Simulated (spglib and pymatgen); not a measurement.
Space group P-3m1 (No. 164); a = b = 3.990 Å, c = 6.878 Å, α = β = 90.00°, γ = 120.00°

| atom | site | symmetry | x | y | z |
|---|---|---|---|---|---|
| Cd | 1a | -3m. | 0.0000 | 0.0000 | 0.0000 |
| Cu | 2d | 3m. | 0.3333 | 0.6667 | 0.4063 |
| Se | 2d | 3m. | 0.6667 | 0.3333 | 0.2438 |

Q: Expand the sites to the full conventional cell.

A: 5 atoms, in fractional coordinates:

| atom | x | y | z |
|---|---|---|---|
| Cd | 0.0000 | 0.0000 | 0.0000 |
| Cu | 0.3333 | 0.6667 | 0.4063 |
| Cu | 0.6667 | 0.3333 | 0.5937 |
| Se | 0.3333 | 0.6667 | 0.7562 |
| Se | 0.6667 | 0.3333 | 0.2438 |

Coordinates from mp-1096867 of the Materials Project (computed, not measured). (spglib and pymatgen; tolerance 0.01 Å.)
